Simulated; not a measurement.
# Short convergence ladders for AuZn (P4mm, 2 atoms in the cell)

```
CELL_PARAMETERS angstrom
      3.14055     0.00000     0.00000
      0.00000     3.14055     0.00000
      0.00000     0.00000     3.14055
ATOMIC_POSITIONS crystal
  Zn 0.50000 0.50000 0.51592
  Au 0.00000 0.00000 0.00000
```

Base method: PBE (plane waves, PAW).

Base settings: basis.ecutwfc = 420 eV; kpoints.mp_grid.grid = 11 11 11; hamiltonian.xc = pbe; hamiltonian.pseudopotentials = {kind: paw} (the program's default PAW files); scf.occupations.method = fermi_dirac; scf.occupations.width = 0.1 eV.

The count of work is k-points × plane waves × bands × iterations; it is no time. Core times come from one kind of shared machine, to one figure; runs under 30 s give none.

**The cutoff for other potential files**

Level: DFT, PBE, plane waves, harder PAW files (source: dft).

In this ladder: hamiltonian.pseudopotentials = {kind: paw, source: dft}.

The second cell is the first with its lattice scaled by 0.98.

The mesh stays at the base's, so the ladder's end is converged at best in this setting alone.

The first pressure column holds the program's estimate of the finite-basis (Pulay) stress, which hides part of the cutoff error; the other is without it.

```csv
basis.ecutwfc,free energy less the last step's (meV/atom),energy of the compressed cell less the first (meV/atom),pressure (GPa),pressure without the Pulay estimate (GPa),largest difference of a force vector from the last step's (eV/Å),count of work / last
295 eV,17103.80,121.32,2.70,-873.75,0.275,0.11
365 eV,2808.22,49.04,4.35,-184.10,0.032,0.14
460 eV,181.54,61.22,5.96,-12.45,0.002,0.22
560 eV,4.14,61.34,5.87,5.16,0.000,0.27
660 eV,0.31,61.39,5.88,5.88,0.000,0.36
790 eV,0.13,61.39,5.88,5.88,0.000,0.46
990 eV,0.06,61.39,5.88,5.88,0.000,0.62
1320 eV,0.00,61.39,5.88,5.88,0.000,1.0
```

Coarsest basis.ecutwfc that holds the pressure within 0.2 GPa of the last step, with all finer ones: 460 eV, at 0.22 of the last step's count of work; the step before is off by 1.5 GPa.

Coarsest basis.ecutwfc that holds the pressure without the Pulay estimate within 0.1 GPa of the last step, with all finer ones: 660 eV, at 0.36 of the last step's count of work; the step before is off by 0.72 GPa.

Coarsest basis.ecutwfc that holds the forces within 0.02 eV/Å of the last step, with all finer ones: 460 eV, at 0.22 of the last step's count of work; the step before is off by 0.032 eV/Å.

The energy difference between the two cells stays within 1 meV/atom of the last step's from 460 eV on, the total only from 660 eV on: much of the error is common to both cells and cancels.

At the lowest cutoff the pressure without the Pulay estimate lies 880 GPa under the last step's, the usual sign of Pulay stress in an incomplete plane-wave basis.

**The cutoff for other potential files**

Level: DFT, PBE, plane waves, norm-conserving files (source: dft).

In this ladder: hamiltonian.pseudopotentials = {kind: nc, source: dft}.

The second cell is the first with its lattice scaled by 0.98.

The mesh stays at the base's, so the ladder's end is converged at best in this setting alone.

The first pressure column holds the program's estimate of the finite-basis (Pulay) stress, which hides part of the cutoff error; the other is without it.

```tsv
basis.ecutwfc	free energy less the last step's (meV/atom)	energy of the compressed cell less the first (meV/atom)	pressure (GPa)	pressure without the Pulay estimate (GPa)	largest difference of a force vector from the last step's (eV/Å)	count of work / last	core time / last (rough)
515 eV	31820.95	115.50	3.45	-1171.01	0.080	0.10	–
630 eV	8523.39	93.23	5.43	-465.52	0.048	0.15	–
800 eV	662.09	61.94	5.72	-58.65	0.006	0.20	–
970 eV	17.53	61.47	5.86	2.90	0.000	0.27	–
1145 eV	1.34	61.42	5.87	5.85	0.000	0.36	–
1370 eV	0.52	61.41	5.87	5.86	0.000	0.46	0.4
1715 eV	0.27	61.40	5.87	5.86	0.000	0.64	0.5
2285 eV	0.00	61.40	5.87	5.87	0.000	1.0	1
```

Coarsest basis.ecutwfc that holds the pressure within 0.1 GPa of the last step, with all finer ones: 970 eV, at 0.27 of the last step's count of work; the step before is off by 0.15 GPa.

Coarsest basis.ecutwfc that holds the forces within 0.01 eV/Å of the last step, with all finer ones: 800 eV, at 0.20 of the last step's count of work; the step before is off by 0.048 eV/Å.

Coarsest basis.ecutwfc that holds the pressure without the Pulay estimate within 1 GPa of the last step, with all finer ones: 1145 eV, at 0.36 of the last step's count of work; the step before is off by 3.0 GPa.

The energy difference between the two cells stays within 1 meV/atom of the last step's from 800 eV on, the total only from 1370 eV on: much of the error is common to both cells and cancels.

At the lowest cutoff the pressure without the Pulay estimate lies 1180 GPa under the last step's, the usual sign of Pulay stress in an incomplete plane-wave basis.

**The density cutoff**

The second cell is the first with its lattice scaled by 0.98.

The mesh stays at the base's, so the ladder's end is converged at best in this setting alone.

```tsv
basis.ecutrho_ratio	free energy less the last step's (meV/atom)	energy of the compressed cell less the first (meV/atom)	pressure (GPa)
2	-6.50	59.34	6.21
3	-0.28	61.09	5.83
4	-0.06	61.07	5.82
5	-0.02	61.07	5.82
6	-0.01	61.07	5.82
8	0.00	61.07	5.82
10	0.00	61.07	5.82
12	0.00	61.07	5.82
16	0.00	61.07	5.82
```

Coarsest basis.ecutrho_ratio that holds the free energy within 2 meV/atom of the last step, with all finer ones: 3; the step before is off by 6.5 meV/atom.

Coarsest basis.ecutrho_ratio that holds the energy of the compressed cell less the first within 0.5 meV/atom of the last step, with all finer ones: 3; the step before is off by 1.7 meV/atom.

Coarsest basis.ecutrho_ratio that holds the pressure within 0.05 GPa of the last step, with all finer ones: 3; the step before is off by 0.39 GPa.

On the base run: the starting cell has typed, rounded lattice constants, without a prior relaxation at this level. Its lattice was rescaled by up to half a per cent. One atom was moved a little off its site on purpose. In the base run, with a pressure of about 6 GPa the cell is away from its equilibrium volume at this level.

Keys are those of the program.
